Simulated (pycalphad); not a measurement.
Computed with pycalphad from the COST 507 light-alloy database (1999), at 1 atm. The database dates from 1999; later assessments differ in places, in temperatures and in the compounds included. Diffusion is slow at the low end, where real alloys seldom reach equilibrium.

# Al-66.77Ce (wt.%): equilibrium cooling sequence

```tsv
T (°C)	phases above	phases below
1454.8	LIQUID	AL2_CEND + LIQUID
1237.5	AL2_CEND + LIQUID	AL11_CEND3H + AL2_CEND
1134.9	AL11_CEND3H + AL2_CEND	AL2_CEND + AL3_CEND
```

Changes were sought between steps of 50 K, so a narrower field can be missed.

Database names, with the compositions (at.%) that they take in these runs: AL2_CEND: Al 67 Ce 33; AL11_CEND3H: Al 79 Ce 21; AL3_CEND: Al 75 Ce 25.
